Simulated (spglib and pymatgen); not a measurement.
```cif
data_Mo2Se20Ta8
_chemical_formula_sum 'Ta8 Mo2 Se20'
_space_group_name_H-M_alt 'Cm'
_space_group_IT_number 8
_space_group_name_Hall 'C -2y'
_cell_length_a 19.32185
_cell_length_b 3.44440
_cell_length_c 10.41490
_cell_angle_alpha 90.000
_cell_angle_beta 95.701
_cell_angle_gamma 90.000
loop_
_atom_site_label
_atom_site_type_symbol
_atom_site_symmetry_multiplicity
_atom_site_Wyckoff_symbol
_atom_site_fract_x
_atom_site_fract_y
_atom_site_fract_z
_atom_site_occupancy
Ta1 Ta 2 a 0.36862 0.50000 0.26764 1
Ta2 Ta 2 a 0.16524 0.50000 0.67674 1
Ta3 Ta 2 a 0.47430 0.00000 0.05767 1
Ta4 Ta 2 a 0.26743 0.00000 0.47047 1
Mo1 Mo 2 a 0.06734 0.00000 0.87250 1
Se1 Se 2 a 0.10437 0.50000 0.04950 1
Se2 Se 2 a 0.40096 0.00000 0.45103 1
Se3 Se 2 a 0.00098 0.00000 0.24652 1
Se4 Se 2 a 0.19923 0.00000 0.85620 1
Se5 Se 2 a 0.29931 0.50000 0.65421 1
Se6 Se 2 a 0.26840 0.00000 0.22023 1
Se7 Se 2 a 0.06728 0.00000 0.62581 1
Se8 Se 2 a 0.37158 0.50000 0.02025 1
Se9 Se 2 a 0.16733 0.50000 0.42474 1
Se10 Se 2 a 0.47028 0.00000 0.81488 1
```

Decompose the zone-centre vibrations into irreducible representations and say which are IR or Raman active.

Point group m, 15 atoms in the primitive cell, 45 modes. Γ = 30A' + 15A''. Acoustic: 2A' + A''. IR active: 28A' + 14A''. Raman active: 28A' + 14A''. Silent: none. (Labels as in phonopy's character tables, standard setting.)

Can this crystal be polar, piezoelectric or chiral, and how many independent tensor components has it?


- Point group: m
- Centre of inversion: no
- Chiral (Sohncke) group: no
- Spontaneous polarisation: allowed, components x, z
- Dielectric tensor: 4 independent; non-zero ε11, ε22, ε33, ε13
- Piezoelectric tensor: 10 independent; non-zero d11, d12, d13, d15, d24, d26, d31, d32, d33, d35
- Elastic tensor: 13 independent; non-zero C11, C12, C13, C15, C22, C23, C25, C33, C35, C44, C46, C55, C66

(Cartesian frame: b along y, a along x; Voigt indices.)

Structure: Materials Project mp-1218047, relaxed with DFT. Analysis: spglib and pymatgen, 0.01 Å.
